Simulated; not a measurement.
One start relaxed at several levels (unnamed code in def2-SVP with def2 ECPs; the program runs unrestricted): bis(trimethylsilyl) telluride, multiplicity 3.

```xyz
27

C     -1.7808     1.2481     0.6698
Si    -1.9180    -0.4615    -0.1299
C     -3.3657    -0.3308    -1.4018
C     -2.4458    -1.6976     1.2540
Te     0.0916    -1.2678    -1.3728
Si     1.9648     0.0452    -0.2948
C      3.4319    -0.2187    -1.5665
C      2.4812    -0.6734     1.3392
C      1.6726     1.8591    -0.1200
H     -2.7640     1.6687     1.0219
H     -1.0973     1.2643     1.5154
H     -1.3851     1.9904    -0.0290
H     -3.4948    -1.3858    -1.8764
H     -3.1222     0.2962    -2.2255
H     -4.3099    -0.0674    -0.9681
H     -1.7124    -1.7122     2.0471
H     -3.3880    -1.3854     1.7318
H     -2.5503    -2.7006     0.8694
H      3.1390     0.1800    -2.4968
H      3.6883    -1.2935    -1.6675
H      4.3066     0.2617    -1.1750
H      2.7199    -1.7469     1.3336
H      3.3613    -0.1676     1.7835
H      1.6849    -0.5726     2.0748
H      1.0989     2.3211    -0.9838
H      2.6001     2.4292    -0.0654
H      1.0931     2.1179     0.7327
```
Charge 0, spin multiplicity 3.

Bonds are judged by distance (1.2 times the sum of covalent radii, 1.32 for bridging hydrogen, 1.5 where pieces are held stiffly; atoms across a flat four-ring of two O, N, S or halogen bridges, and doubly bridged s-block atoms, are not joined).

The multiplicity alone is fixed; the levels may sit in different spatial states.

| level | first stationary point | lowering from it (kcal/mol) | final structure | point group | C–Si bonds (Å) | Si–Te bonds (Å) | C–H bonds (Å) | lowest mode (cm⁻¹) | rough cost (core-s, shared machine) |
|---|---|---|---|---|---|---|---|---|---|
| PBE | very flat minimum (lowest mode 12 cm⁻¹; its symmetry is not resolved) | 0.0 | complex of C3H9SiTe + C3H9Si (closest contact H···H 2.9 Å) | C1 | 1.894 to 1.902 | 2.546 | 1.108 to 1.113 | 12 | 7000 |
| r2SCAN | very flat minimum (lowest mode 18 cm⁻¹; its symmetry is not resolved) | 0.0 | complex of C3H9SiTe + C3H9Si (closest contact H···H 2.7 Å) | C1 | 1.880 to 1.891 | 2.533 | 1.101 to 1.106 | 18 | 10000 |
| PBE0 | very flat minimum (lowest mode 12 cm⁻¹; its symmetry is not resolved) | 0.0 | complex of C3H9SiTe + C3H9Si (closest contact H···H 2.9 Å) | C1 | ? | ? | ? | 12 | 10000 |

Question: Estimate the withheld PBE0 entries.

Answer: 
- PBE0, C–Si bonds (Å): 1.880 to 1.890
- PBE0, Si–Te bonds (Å): 2.531
- PBE0, C–H bonds (Å): 1.100 to 1.105

Spin–orbit coupling is left out, which matters for heavy atoms. Which piece holds the spin is not read from the run. Distances between the pieces and their soft modes are only loosely converged.
PBE: At this level the state lies 67.5 kcal/mol above the end found at multiplicity 1.
PBE, PBE0: At the end point <S²> = 2.00.
r2SCAN: At this level the state lies 67.6 kcal/mol above the end found at multiplicity 1.
r2SCAN: At the end point <S²> = 2.01.
PBE0: At this level the state lies 68.0 kcal/mol above the end found at multiplicity 1.
